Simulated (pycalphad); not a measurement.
Effect of Zn content in Al-Zn

Source of the numbers: pycalphad with the COST 507 light-alloy database (1999); pressure 1 atm. The database dates from 1999; later assessments differ in places, in temperatures and in the compounds included. Amounts are mole fractions of atoms.

Problem. One of these alloys has its liquidus at 851 K, its solidus at 758 K, and holds FCC_A1 1.00 at 670 K. Which?
A. Al-12.4Zn (at.%)
B. Al-49.6Zn (at.%)
C. Al-24.8Zn (at.%)

Solution. C, Al-24.8Zn (at.%). The others: Al-12.4Zn (at.%), liquidus 889, solidus 832; Al-49.6Zn (at.%), liquidus 789, solidus 701

FCC_A1 is fcc.
